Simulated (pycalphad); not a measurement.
Effect of Mg content in Li-Mg

Computed with pycalphad from the COST 507 light-alloy database (1999), at 1 atm. These are 1990s assessments: newer ones move some temperatures and phases. Amounts are mole fractions of atoms.

```csv
alloy,liquidus (K),first solid,solidus (K),phases at 400 K
Li-1.67Mg (at.%),463,bcc,458,bcc 1.00
Li-3.33Mg (at.%),473,bcc,463,bcc 1.00
Li-5Mg (at.%),___,bcc,___,bcc 1.00
Li-6.67Mg (at.%),496,bcc,472,bcc 1.00
Li-13.34Mg (at.%),545,bcc,495,bcc 1.00
```

**Question.** Some entries are withheld; supply them.

**Answer.** 
- Li-5Mg (at.%), liquidus (K): 485
- Li-5Mg (at.%), solidus (K): 467
